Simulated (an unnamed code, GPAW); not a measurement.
# Geometry or basis: what sets the conductance of methoxybenzenedithiol between two Al chains, part 3 of 4

Wanted: T(E) of methoxybenzenedithiol between two Al chains at a relaxed geometry in two programs, beside the unrelaxed structure.

GPAW 26.7.0 and the unnamed code; unnamed-code plane waves; relaxation of the junction with the lead ends held; PAW set soft_1 (the session's first sound run).

So far, transmission at the Fermi level (one spin): step 3 (plane waves, PBE) 0.00784. Also open channels of the lead at the Fermi level (one spin): step 3 2.

**4. GPAW, dzp**

Localised orbitals split the wire into layers that couple to their neighbours alone, which is what the Green's function method needs; double zeta with polarisation is the usual level for numbers.

This step: GPAW LCAO, PAW setups; Landauer transmission from Green's functions with principal layers (ASE), zero bias (GPAW 26.7.0).

Input file run.py:

```python
import json
import numpy as np
from ase import Atoms
from ase.transport.calculators import TransportCalculator
from gpaw import GPAW, FermiDirac
from gpaw.lcao.tools import get_lcao_hamiltonian
from scipy.linalg import eigh

# The junction with lead layers at both ends, along the third cell vector
device = Atoms(
    ['Al', 'Al', 'Al', 'Al', 'Al', 'Al', 'Al', 'S', 'H', 'C', 'C', 'H', 'C', 'C', 'H', 'C', 'C', 'H', 'H', 'C', 'O', 'S', 'H', 'Al', 'Al', 'Al', 'Al', 'Al', 'Al', 'Al'],
    positions=[
        [6.46837, 4.63442, 1.20000],
        [6.46837, 4.63442, 3.60000],
        [6.46837, 4.63442, 6.00000],
        [6.46837, 4.63442, 8.40000],
        [6.46837, 4.63442, 10.80000],
        [5.60138, 4.88022, 13.26036],
        [6.86354, 4.62418, 15.62479],
        [5.54649, 5.04240, 17.45407],
        [8.48414, 5.00616, 18.08857],
        [6.50383, 4.93845, 18.95920],
        [7.90571, 4.95069, 19.01235],
        [4.69987, 4.87036, 20.14269],
        [5.78760, 4.87966, 20.17395],
        [8.57494, 4.90162, 20.23238],
        [9.66481, 4.91287, 20.25241],
        [6.47698, 4.84276, 21.38457],
        [7.87912, 4.85004, 21.44934],
        [4.00090, 3.91980, 22.14721],
        [4.01008, 5.72343, 22.20396],
        [4.39009, 4.80411, 22.66634],
        [5.83644, 4.79825, 22.63773],
        [8.73181, 4.80905, 22.99630],
        [4.11753, 4.77190, 23.72670],
        [7.01393, 4.74880, 24.44858],
        [7.89547, 4.73532, 27.03790],
        [6.46837, 4.63442, 29.23739],
        [6.46837, 4.63442, 31.63739],
        [6.46837, 4.63442, 34.03739],
        [6.46837, 4.63442, 36.43739],
        [6.46837, 4.63442, 38.83739]],
    cell=[[12.93673, 0.0, 0.0], [0.0, 9.26885, 0.0], [0.0, 0.0, 40.03739]],
    pbc=True)

# One principal layer of the lead: the first 4 atoms of the device
lead = Atoms(
    ['Al', 'Al', 'Al', 'Al'],
    positions=[
        [6.46837, 4.63442, 1.20000],
        [6.46837, 4.63442, 3.60000],
        [6.46837, 4.63442, 6.00000],
        [6.46837, 4.63442, 8.40000]],
    cell=[[12.93673, 0.0, 0.0], [0.0, 9.26885, 0.0], [0.0, 0.0, 9.6]],
    pbc=True)

settings = dict(mode='lcao', basis='dzp', xc='PBE', h=0.18,
                occupations=FermiDirac(0.1), maxiter=250,
                mixer=dict(beta=0.1, nmaxold=8, weight=100.0),
                convergence=dict(density=0.0001))
energies = np.arange(-2, 2 + 1e-9, 0.025)
eta = 0.0001
n1, n2 = 1, 1
# k and -k transmit alike, so half of the mesh across the current serves
mesh = [(i, j) for i in range(n1) for j in range(n2) if (i, j) <= (-i % n1, -j % n2)]
weights = np.array([1 if (i, j) == (-i % n1, -j % n2) else 2 for i, j in mesh]) / (n1 * n2)


def ground_state(atoms, size, txt):
    atoms.calc = GPAW(kpts={'size': size, 'gamma': True}, symmetry={'tolerance': 1e-3}, txt=txt, **settings)
    atoms.get_potential_energy()
    return atoms.calc.get_fermi_level()


def blocks(atoms, fermi, points, nz, cells):
    """H - E_F S and S between cell 0 and the cells above it, at each point across the current."""
    kz = np.arange(nz) / nz
    calc = atoms.calc.fixed_density(kpts=[(*k, z) for k in points for z in kz], symmetry='off', txt=None)
    H, S = get_lcao_hamiltonian(calc)
    H = (H - fermi * S).reshape(len(H), len(points), nz, *S.shape[1:])
    S = S.reshape(H.shape[1:])
    phases = [np.exp(-2j * np.pi * kz * R) / nz for R in cells]
    return [(np.einsum('skzij,z->ksij', H, p), np.einsum('kzij,z->kij', S, p)) for p in phases]


def pair(a, b):
    return np.block([[a, b], [b.T.conj(), a]])


def count_channels(h, s, cells, nk=240):
    """Half the number of times that the lead's bands cross each energy, unfolded to its shortest repeat."""
    b = len(h) // cells
    bands = []
    for k in (np.arange(nk + 1) + 0.5) / nk:
        hk, sk = h[:b, :b].copy(), s[:b, :b].copy()
        for R in range(1, cells):
            phase, block = np.exp(2j * np.pi * k * R), slice(R * b, (R + 1) * b)
            hk += h[:b, block] * phase + (h[:b, block] * phase).T.conj()
            sk += s[:b, block] * phase + (s[:b, block] * phase).T.conj()
        w, u = eigh(sk)
        x = u[:, w > 1e-5] / w[w > 1e-5]**0.5  # drop near-dependent combinations
        bands.append(np.r_[eigh(x.T.conj() @ hk @ x, eigvals_only=True), [1e9] * (w <= 1e-5).sum()])
    below = np.array(bands)[:, :, None] < energies
    return (below[1:] != below[:-1]).sum((0, 1)) / 2


fermi_lead = ground_state(lead, (1, 1, 12), 'lead.txt')
fermi_device = ground_state(device, (1, 1, 2), 'device.txt')
T, channels, eigen, tail, misfit, shifts = [], [], [], 0.0, 0.0, []
for first in range(0, len(mesh), 123):
    points = [(i / n1, j / n2) for i, j in mesh[first:first + 123]]
    (H0k, S0k), (H1k, S1k), (H2k, _) = blocks(lead, fermi_lead, points, 5, range(3))
    [(Hk, Sk)] = blocks(device, fermi_device, points, 2, [0])
    tail = max(tail, abs(H2k).max())
    for H0, S0, H1, S1, H, S in zip(H0k, S0k, H1k, S1k, Hk, Sk):
        n = len(S0)
        # Shift the lead onto the potential of the device's first layer
        shift = ((H[:, 0, 0] - H0[:, 0, 0]) / S0[0, 0]).real.mean()
        shifts.append(shift)
        misfit = max(misfit, abs(H[:, :n, :n] - H0 - shift * S0).max())
        Tk, Ck, Ek = [], [], []
        for s in range(len(H)):
            t = s % len(H0)  # a lead without moments serves both spins
            h1, s1 = pair(H0[t] + shift * S0, H1[t] + shift * S1), pair(S0, S1)
            leads = dict(h1=h1, s1=s1, energies=energies, eta=eta, eta1=eta, eta2=eta)
            calc = TransportCalculator(h=H[s], s=S, eigenchannels=3, **leads)
            Tk.append(calc.get_transmission())
            Ek.append(np.sort(calc.eigenchannels_ne, axis=0)[::-1])
            Ck.append(count_channels(h1, s1, 8))
        T.append(Tk)
        channels.append(Ck)
        eigen.append(Ek)
T, channels = np.array(T), np.array(channels)
mean, open_channels = np.einsum('kse,k->se', T, weights), np.einsum('kse,k->se', channels, weights)

print(f'basis functions: device {len(S)}, principal layer {n}')
print(f'Fermi level: lead {fermi_lead:.4f} eV, device {fermi_device:.4f} eV; lead shifted by {np.mean(shifts):.4f} eV')
print(f'largest coupling past the next layer {tail:.2e} eV, largest misfit of the first layer {misfit:.3f} eV')
print('  E-E_F (eV)   ' + 'T (one spin)  channels')
for e, t, c in zip(energies, mean.T, open_channels.T):
    print(f'{e:10.3f}  ', *[f'{x:11.4e}' for x in t], *[f'{x:9.4f}' for x in c])

kT = 8.617333e-5 * 300
fine = np.linspace(energies[0], energies[-1], 4001)
both = np.exp(np.interp(fine, energies, np.log(np.maximum(mean.sum(0) * 2 / len(mean), 1e-30))))
fermi = lambda mu: 1 / (1 + np.exp(np.clip((fine - mu) / kT, -200, 200)))
slope = fermi(0) * (1 - fermi(0)) / kT
G = np.trapezoid(both * slope, fine) / 2
seebeck = -np.trapezoid(both * slope * fine, fine) / (2 * G * 300) * 1e6
print(f'conductance at 300 K: {G:.5g} G0 a cell; thermopower {seebeck:.4g} uV/K')
bias = [0.1, 0.2, 0.5, 1.0, 1.5, 2.0]
current = [38.74 * np.trapezoid(both * (fermi(V / 2) - fermi(-V / 2)), fine) for V in bias]
for V, I in zip(bias, current):
    print(f'current from the zero-bias T(E) at {V} V: {I:.5g} uA')
zero = abs(energies).argmin()
json.dump(dict(energies=energies.tolist(), T=mean.tolist(), channels=open_channels.tolist(), G=G, seebeck=seebeck,
               bias=bias, current=current, tail=tail, misfit=misfit, shift=np.mean(shifts), n_device=len(S), n_lead=n,
               fermi=[fermi_lead, fermi_device], energy=device.get_potential_energy(),
               moments=device.get_magnetic_moments().tolist(), mesh=mesh, weights=weights.tolist(),
               T_k=T[:, :, zero].tolist(), eigen=np.array(eigen[0]).tolist()), open('result.json', 'w'))
```

The run is started by

```bash
> OMP_NUM_THREADS=1 OPENBLAS_NUM_THREADS=1 python run.py
```

The log of the run:

```text
basis functions: device 342, principal layer 52
Fermi level: lead -3.4693 eV, device -3.0749 eV; lead shifted by 0.0180 eV
largest coupling past the next layer 1.26e-15 eV, largest misfit of the first layer 0.059 eV
  E-E_F (eV)   T (one spin)  channels
    -2.000    1.5091e-02    1.0000
    -1.975    1.6321e-02    1.0000
    -1.950    1.7566e-02    1.0000
    -1.925    1.8783e-02    1.0000
    -1.900    1.9915e-02    1.0000
    -1.875    2.0894e-02    1.0000
    -1.850    2.1643e-02    1.0000
    -1.825    2.2084e-02    1.0000
    -1.800    2.2150e-02    1.0000
    -1.775    2.1795e-02    1.0000
    -1.750    2.1002e-02    1.0000
    -1.725    1.9797e-02    1.0000
    -1.700    1.8242e-02    1.0000
    -1.675    1.6431e-02    1.0000
    -1.650    1.4476e-02    1.0000
    -1.625    1.2492e-02    1.0000
[...]
1.825    1.3579e-01    3.0000
     1.850    1.4333e-01    3.0000
     1.875    1.5108e-01    3.0000
     1.900    1.5907e-01    3.0000
     1.925    1.6733e-01    3.0000
     1.950    1.7587e-01    3.0000
     1.975    1.8473e-01    3.0000
     2.000    1.9391e-01    3.0000
conductance at 300 K: 0.0090769 G0 a cell; thermopower -22.89 uV/K
current from the zero-bias T(E) at 0.1 V: 0.070194 uA
current from the zero-bias T(E) at 0.2 V: 0.13975 uA
current from the zero-bias T(E) at 0.5 V: 0.35299 uA
current from the zero-bias T(E) at 1.0 V: 0.8944 uA
current from the zero-bias T(E) at 1.5 V: 1.7304 uA
current from the zero-bias T(E) at 2.0 V: 2.5442 uA
```

This step gave:

```yaml
conductance: 0.009077 G₀
thermopower: -22.89 μV/K
largest_coupling_past_the_next_principal_layer: 1.26e-15 eV
largest_misfit_of_the_first_principal_layer: 0.05924 eV
shift_that_aligns_the_lead: 0.01804 eV
basis_functions_of_the_junction: 342
basis_functions_of_a_principal_layer: 52
transmission_at_the_fermi_level_one_spin: 0.009138
```

One spin. The transmission, zone mean by energy, zero at the Fermi level:

```csv
energy (eV),"transmission, zone mean"
-2.000,0.0151
-1.900,0.0199
-1.800,0.0222
-1.700,0.0182
-1.600,0.0106
-1.500,0.00553
-1.400,0.00113
-1.300,1.1e-4
-1.200,9.7e-12
-1.100,1.3e-12
-1.000,0
-0.900,0
-0.800,0
-0.700,1.4e-12
-0.600,3.7e-11
-0.500,1.4e-12
-0.400,2.7e-11
-0.300,8.1e-4
-0.200,0.00267
-0.100,0.00603
0.000,0.00914
0.100,0.0118
0.200,0.0154
0.300,0.0212
0.400,0.0293
0.500,0.0380
0.600,0.0439
0.700,0.0454
0.800,0.0437
0.900,0.0409
1.000,0.0404
1.100,0.0406
1.200,0.0423
1.300,0.0460
1.400,0.0526
1.500,0.0633
1.600,0.0794
1.700,0.101
1.800,0.128
1.900,0.159
2.000,0.194
```

Crossings of the lead's bands, unfolded to its shortest repeat. The open channels, zone mean by energy, zero at the Fermi level:

```csv
energy (eV),"open channels, zone mean"
-2.000,1
-1.900,1
-1.800,1
-1.700,1
-1.600,1
-1.500,1
-1.400,1
-1.300,1
-1.200,0
-1.100,0
-1.000,0
-0.900,0
-0.800,0
-0.700,0
-0.600,0
-0.500,0
-0.400,0
-0.300,2
-0.200,2
-0.100,2
0.000,2
0.100,2
0.200,2
0.300,2
0.400,2
0.500,2
0.600,2
0.700,2
0.800,2
0.900,2
1.000,3
1.100,3
1.200,3
1.300,3
1.400,3
1.500,3
1.600,3
1.700,3
1.800,3
1.900,3
2.000,3
```

Not self-consistent under bias; the bias window is split evenly. The current through one cell, from the zero-bias transmission by bias:

```csv
bias (V),"current through one cell, from the zero-bias transmission (μA)"
0.100,0.0702
0.200,0.140
0.500,0.353
1.000,0.894
1.500,1.73
2.000,2.54
```

Table of transmission of the three most open eigenchannels by energy, zero at the Fermi level:

```csv
energy (eV),channel 1,channel 2,channel 3
-2.000,0.0151,0,0
-1.900,0.0199,0,0
-1.800,0.0222,0,0
-1.700,0.0182,0,0
-1.600,0.0106,0,0
-1.500,0.00553,0,0
-1.400,0.00113,0,0
-1.300,1.1e-4,0,0
-1.200,9.7e-12,0,0
-1.100,1.3e-12,0,0
-1.000,0,0,0
-0.900,0,0,0
-0.800,0,0,0
-0.700,1.4e-12,0,0
-0.600,3.7e-11,0,0
-0.500,1.4e-12,0,0
-0.400,1.7e-11,9.5e-12,0
-0.300,7.1e-4,9.6e-5,0
-0.200,0.00252,1.5e-4,0
-0.100,0.00582,2.1e-4,0
0.000,0.00888,2.6e-4,0
0.100,0.0115,2.6e-4,0
0.200,0.0152,2.3e-4,0
0.300,0.0210,1.9e-4,0
0.400,0.0292,1.6e-4,0
0.500,0.0379,1.3e-4,0
0.600,0.0438,9.7e-5,2.3e-12
0.700,0.0454,6.2e-5,1.2e-11
0.800,0.0437,2.9e-5,1.4e-10
0.900,0.0409,4.0e-6,2.0e-8
1.000,0.0386,0.00114,6.1e-4
1.100,0.0372,0.00228,0.00109
1.200,0.0371,0.00367,0.00149
1.300,0.0385,0.00563,0.00185
1.400,0.0419,0.00855,0.00218
1.500,0.0480,0.0129,0.00245
1.600,0.0579,0.0188,0.00265
1.700,0.0731,0.0255,0.00279
1.800,0.0950,0.0306,0.00288
1.900,0.124,0.0317,0.00291
2.000,0.162,0.0290,0.00287
```

At the Fermi level T is 0.00914 against 0.00784 in plane waves. Couplings past the next layer reach 1.3e-15 eV, small enough to drop; the matrix elements of the cell's first layer differ from the bulk lead's by up to 0.059 eV. That layer keeps its own values in the calculation, and only beyond it is the lead taken as perfect. The Fermi levels of lead and junction count from different zeros of potential, one for each periodic cell; with both set to zero, the small remaining shift is what aligns them. By hand: G = 0.009077 × 77.48 μS = 0.703 μS, a resistance of 1422 kΩ; at 0.1 V a linear junction would pass 0.0703 μA, and the integral over the bias window gives 0.0702 μA. Mott's formula, S = -(π²/3)(k_B²T/e) d ln T/dE, has the prefactor 7.33 μV/K·eV at 300 K; T = 0.008450 at -0.025 eV and 0.009788 at 0.025 eV give a slope of 2.94 per eV and S = -21.5 μV/K, beside -22.9 μV/K from the thermal integral, which interpolates the same grid.

**5. GPAW, szp: basis = "szp(dzp)"**

The second zeta is dropped, the polarisation orbitals stay.

Changes to run.py since step 4:

```diff
@@ -56,3 +56,3 @@
 
-settings = dict(mode='lcao', basis='dzp', xc='PBE', h=0.18,
+settings = dict(mode='lcao', basis='szp(dzp)', xc='PBE', h=0.18,
                 occupations=FermiDirac(0.1), maxiter=250,
```

The log of the run:

```text
basis functions: device 240, principal layer 36
Fermi level: lead -3.9620 eV, device -3.5171 eV; lead shifted by 0.0272 eV
largest coupling past the next layer 1.49e-15 eV, largest misfit of the first layer 0.067 eV
  E-E_F (eV)   T (one spin)  channels
    -2.000    1.7764e-02    1.0000
    -1.975    1.8817e-02    1.0000
    -1.950    1.9757e-02    1.0000
[...]
1.975    4.9219e-01    3.0000
     2.000    4.5990e-01    3.0000
conductance at 300 K: 0.010487 G0 a cell; thermopower -25.2 uV/K
current from the zero-bias T(E) at 0.1 V: 0.081074 uA
current from the zero-bias T(E) at 0.2 V: 0.16139 uA
current from the zero-bias T(E) at 0.5 V: 0.4188 uA
current from the zero-bias T(E) at 1.0 V: 1.2353 uA
current from the zero-bias T(E) at 1.5 V: 2.7304 uA
current from the zero-bias T(E) at 2.0 V: 4.537 uA
```

This step gave:

| Quantity | Value |
| --- | --- |
| conductance | 0.01049 G₀ |
| thermopower | -25.20 μV/K |
| largest coupling past the next principal layer | 1.49e-15 eV |
| largest misfit of the first principal layer | 0.06748 eV |
| shift that aligns the lead | 0.02716 eV |
| basis functions of the junction | 240 |
| basis functions of a principal layer | 36 |
| transmission at the Fermi level (one spin) | 0.01058 |

The conductance, 0.0105 G₀, lies 16 % above that of the dzp run.

**6. Minimal basis**

One function for each valence shell of the setup, as for a first survey of a large system.

Changes to run.py since step 5:

```diff
@@ -56,3 +56,3 @@
 
-settings = dict(mode='lcao', basis='szp(dzp)', xc='PBE', h=0.18,
+settings = dict(mode='lcao', basis='sz(dzp)', xc='PBE', h=0.18,
                 occupations=FermiDirac(0.1), maxiter=250,
```

The log of the run:

```text
basis functions: device 102, principal layer 16
Fermi level: lead -4.2277 eV, device -3.7074 eV; lead shifted by 0.0358 eV
largest coupling past the next layer 8.46e-16 eV, largest misfit of the first layer 0.088 eV
  E-E_F (eV)   T (one spin)  channels
    -2.000    3.0060e-02    1.0000
    -1.975    3.1791e-02    1.0000
    -1.950    3.3133e-02    1.0000
[...]
1.975    4.1741e-01    3.0000
     2.000    3.8527e-01    3.0000
conductance at 300 K: 0.013614 G0 a cell; thermopower -23.91 uV/K
current from the zero-bias T(E) at 0.1 V: 0.10525 uA
current from the zero-bias T(E) at 0.2 V: 0.2095 uA
current from the zero-bias T(E) at 0.5 V: 0.54013 uA
current from the zero-bias T(E) at 1.0 V: 1.5879 uA
current from the zero-bias T(E) at 1.5 V: 3.5894 uA
current from the zero-bias T(E) at 2.0 V: 5.9632 uA
```

Numbers from this step:

```
conductance                                    : 0.01361 G₀
thermopower                                    : -23.91 μV/K
largest coupling past the next principal layer : 8.46e-16 eV
largest misfit of the first principal layer    : 0.08768 eV
shift that aligns the lead                     : 0.03579 eV
basis functions of the junction                : 102
basis functions of a principal layer           : 16
transmission at the Fermi level (one spin)     : 0.01372
```

One spin. Transmission, zone mean against energy, zero at the Fermi level:

energy (eV), transmission, zone mean and a bar:
```
   -2.000      0.030 #
   -1.800      0.007 
   -1.600      0.000 
   -1.400      0.000 
   -1.200      0.000 
   -1.000      0.000 
   -0.800      0.000 
   -0.600      0.000 
   -0.400      0.000 
   -0.200      0.004 
    0.000      0.014 #
    0.200      0.024 #
    0.400      0.057 ##
    0.600      0.103 ####
    0.800      0.119 ####
    1.000      0.129 #####
    1.200      0.160 ######
    1.400      0.704 ##########################
    1.600      0.660 #########################
    1.725      0.809 ##############################
    1.800      0.730 ###########################
    2.000      0.385 ##############
```

The conductance, 0.0136 G₀, lies 50 % above that of the dzp run.

**7. LDA in the dzp basis: xc = "LDA"**

Back in the dzp basis, the functional changes from PBE to LDA, to set the spread between functionals beside that between bases.

Changes to run.py since step 6:

```diff
@@ -56,3 +56,3 @@
 
-settings = dict(mode='lcao', basis='sz(dzp)', xc='PBE', h=0.18,
+settings = dict(mode='lcao', basis='dzp', xc='LDA', h=0.18,
                 occupations=FermiDirac(0.1), maxiter=250,
```

The log of the run:

```text
basis functions: device 342, principal layer 52
Fermi level: lead -3.5993 eV, device -3.2152 eV; lead shifted by 0.0204 eV
largest coupling past the next layer 1.13e-15 eV, largest misfit of the first layer 0.059 eV
  E-E_F (eV)   T (one spin)  channels
    -2.000    1.4385e-02    1.0000
    -1.975    1.5670e-02    1.0000
    -1.950    1.7006e-02    1.0000
[...]
1.975    2.2741e-01    3.0000
     2.000    2.4026e-01    3.0000
conductance at 300 K: 0.0105 G0 a cell; thermopower -23.19 uV/K
current from the zero-bias T(E) at 0.1 V: 0.081135 uA
current from the zero-bias T(E) at 0.2 V: 0.16119 uA
current from the zero-bias T(E) at 0.5 V: 0.4028 uA
current from the zero-bias T(E) at 1.0 V: 0.99249 uA
current from the zero-bias T(E) at 1.5 V: 1.8756 uA
current from the zero-bias T(E) at 2.0 V: 2.7649 uA
```

Numbers from this step:

```
conductance                                    : 0.01050 G₀
thermopower                                    : -23.19 μV/K
largest coupling past the next principal layer : 1.13e-15 eV
largest misfit of the first principal layer    : 0.05950 eV
shift that aligns the lead                     : 0.02038 eV
basis functions of the junction                : 342
basis functions of a principal layer           : 52
transmission at the Fermi level (one spin)     : 0.01060
```

One spin. Table of transmission, zone mean by energy, zero at the Fermi level:

```csv
energy (eV),"transmission, zone mean"
-2.000,0.0144
-1.800,0.0230
-1.600,0.0121
-1.400,0.00131
-1.200,1.4e-11
-1.000,0
-0.800,0
-0.600,6.1e-11
-0.400,2.3e-11
-0.200,0.00291
0.000,0.0106
0.200,0.0175
0.400,0.0319
0.600,0.0463
0.800,0.0464
1.000,0.0453
1.200,0.0485
1.400,0.0618
1.600,0.0944
1.800,0.154
2.000,0.240
```

The conductance, 0.0105 G₀, lies 16 % above that of the dzp run.

[end of part 3 of 4]

[Logs are printed without paths, hosts, clocks, repeated set-up lines and the standing remarks that a program may print on its own settings, such as how far it seeks lower states.]

[Hosts, paths, dates, database ids (printed as entryN), source tags and the programs' standing remarks are cut or masked in the printed files.]
